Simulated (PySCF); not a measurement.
Al(AsH2)(F)(Me) (CH5AlAsF), SMILES [CH3][Al]([F])[AsH2].

The structure is a stationary point at PBE-D3(BJ)/def2-SVP. The structure was generated by enumeration; whether it is a known compound was not checked.

All values below come from PBE-D3(BJ)/def2-SVP run with PySCF.

Frequencies are harmonic and unscaled.

Q: Give all harmonic wavenumbers and intensities. (Estimate from the structure and the level; the computed values follow.)

A: 
```
mode  ν (cm⁻¹)  IR (km/mol)    moving atoms (share of kinetic energy)
----  --------  -----------  ----------------------------------------
1           32          0.1                                    H 97 %
2           75          2.1                                    H 82 %
3          120          1.1           H 33 %, C 26 %, Al 18 %, F 16 %
4          168         10.9  F 45 %, As 18 %, Al 15 %, H 11 %, C 11 %
5          180         16.7                   Al 44 %, F 25 %, H 19 %
6          310         18.0  Al 42 %, As 21 %, C 16 %, H 11 %, F 11 %
7          456          3.5                                    H 93 %
8          533          2.8                                    H 93 %
9          617         31.8                    H 74 %, C 17 %, Al 8 %
10         631         52.1           C 36 %, Al 30 %, H 23 %, F 10 %
11         667         80.4                   H 65 %, C 21 %, Al 10 %
12         835        106.5                           Al 47 %, F 47 %
13         952         18.5                                    H 99 %
14        1159         17.7                            H 79 %, C 21 %
15        1371          2.9                                    H 96 %
16        1374          1.6                                    H 95 %
17        2113         61.1                                    H 99 %
18        2134         70.6                                    H 99 %
19        2966          1.9                                    H 97 %
20        3059          1.7                             H 91 %, C 9 %
21        3079          2.8                             H 91 %, C 9 %
```
